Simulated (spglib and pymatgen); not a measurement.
YZrF7 structure problem

```cif
data_F14Y2Zr2
_chemical_formula_sum 'Y2 Zr2 F14'
_space_group_name_H-M_alt 'P21'
_space_group_IT_number 4
_space_group_name_Hall 'P 2yb'
_cell_length_a 6.02989
_cell_length_b 5.70045
_cell_length_c 8.19848
_cell_angle_alpha 90.000
_cell_angle_beta 102.604
_cell_angle_gamma 90.000
loop_
_atom_site_label
_atom_site_type_symbol
_atom_site_symmetry_multiplicity
_atom_site_Wyckoff_symbol
_atom_site_fract_x
_atom_site_fract_y
_atom_site_fract_z
_atom_site_occupancy
Y1 Y 2 a 0.34520 0.80170 0.31380 1
Zr1 Zr 2 a 0.81220 0.29220 0.22540 1
F1 F 2 a 0.45800 0.10670 0.47690 1
F2 F 2 a 0.07270 0.06910 0.23020 1
F3 F 2 a 0.04880 0.54830 0.24090 1
F4 F 2 a 0.45590 0.00820 0.78870 1
F5 F 2 a 0.24390 0.80200 0.02470 1
F6 F 2 a 0.13410 0.79640 0.52330 1
F7 F 2 a 0.37990 0.49890 0.78340 1
```

Task: List the strongest reflections for Cu Kα1 radiation (λ = 1.54056 Å).

Result: Simulated powder pattern, Cu Kα1, λ = 1.54056 Å (kinematic, ideal powder, no thermal factors, no anomalous dispersion; the 30 strongest lines at most, above 1 %, up to 2θ = 90°):

| 2θ (°) | d (Å) | I/Imax (%) | hkl |
|---|---|---|---|
| 11.05 | 8.001 | 5.3 | (001) |
| 21.69 | 4.094 | 100 | (110) |
| 22.20 | 4.000 | 37 | (002) |
| 22.83 | 3.892 | 14 | (-1 1 1) |
| 23.99 | 3.706 | 7.9 | (-1 0 2) |
| 25.88 | 3.439 | 16 | (111) |
| 27.21 | 3.275 | 9.8 | (012) |
| 28.71 | 3.107 | 21 | (-1 1 2) |
| 29.96 | 2.980 | 7.8 | (-2 0 1) |
| 31.36 | 2.850 | 9.7 | (020) |
| 33.59 | 2.666 | 4.9 | (112) |
| 33.62 | 2.664 | 4.9 | (-2 0 2) |
| 43.66 | 2.072 | 5.1 | (122) |
| 43.92 | 2.060 | 17 | (-2 2 1) |
| 44.20 | 2.047 | 12 | (220) |
| 44.51 | 2.034 | 7.2 | (-1 0 4) |
| 45.30 | 2.000 | 6.0 | (004) |
| 46.63 | 1.946 | 5.4 | (-2 2 2) |
| 47.42 | 1.916 | 4.5 | (-1 1 4) |
| 47.44 | 1.915 | 11 | (221) |
| 47.97 | 1.895 | 15 | (-3 1 1) |
| 48.17 | 1.887 | 9.2 | (014) |
| 50.43 | 1.808 | 12 | (130) |
| 51.70 | 1.767 | 5.4 | (123) |
| 51.84 | 1.762 | 5.9 | (-2 1 4) |
| 51.97 | 1.758 | 4.7 | (-2 2 3) |
| 52.88 | 1.730 | 4.6 | (311) |
| 53.59 | 1.709 | 7.5 | (213) |
| 54.20 | 1.691 | 4.6 | (-1 3 2) |
| 55.45 | 1.656 | 6.3 | (-1 2 4) |

Coordinates from mp-1207624 of the Materials Project (computed, not measured). Analysis: spglib and pymatgen, 0.01 Å.
